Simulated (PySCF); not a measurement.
Gas-phase reaction: 2 In₂O + 2 Br₂ → 4 InBr + O₂

Computed with PySCF (xtb for GFN2) and rigid-rotor harmonic-oscillator thermochemistry at 1 bar. † marks an energy on the PBE0/def2-TZVP geometry and frequencies; other levels use their own. MP2 and CCSD(T) freeze the core. Open shells (unrestricted): O₂ (multiplicity 3); the rest are closed-shell singlets. GFN2 has no spin-polarisation term. B3LYP is the form with VWN-RPA correlation. In: scalar-relativistic def2 core potential, no spin-orbit coupling. Br: all electrons, no relativistic terms. MP2 isn't extrapolated to the basis-set limit; its ΔH°(298 K) is -189.9 kJ in def2-SVP and -121.3 kJ in def2-TZVPP. CCSD(T) isn't extrapolated to the basis-set limit; its ΔH°(298 K) is -202.9 kJ in def2-SVP and -145.7 kJ in def2-TZVPP. The harmonic model lacks anharmonicity and excited electronic states, which grow with temperature; levels with a mode under 35 cm⁻¹ are left out. Soft modes under 120 cm⁻¹ make the harmonic entropy rough for In₂O. Warning, large T1 diagnostic: In₂O (CCSD(T)/def2-TZVPP†).

| level | ΔE electronic, kJ | ΔH°(298 K), kJ | ΔS°(298 K), J/K | ΔG°(1000 K), kJ |
|---|---|---|---|---|
| B3LYP/def2-TZVP† | -180 | -181 | 144 | -319 |
| CCSD(T)/def2-TZVPP† | -145 | -146 | 144 | -283 |
| GFN2-xTB | 122 | 123 | 154 | -24 |
| M06-2X/def2-TZVP† | -180 | -181 | 144 | -319 |
| MP2/def2-TZVPP† | -120 | -121 | 144 | -259 |
| PBE/def2-TZVP† | -161 | -162 | 144 | -300 |
| PBE0/def2-QZVP† | -188 | -189 | 144 | -327 |
ΔH° is lowest at PBE0/def2-QZVP† and highest at GFN2-xTB. No reference value is set beside these.
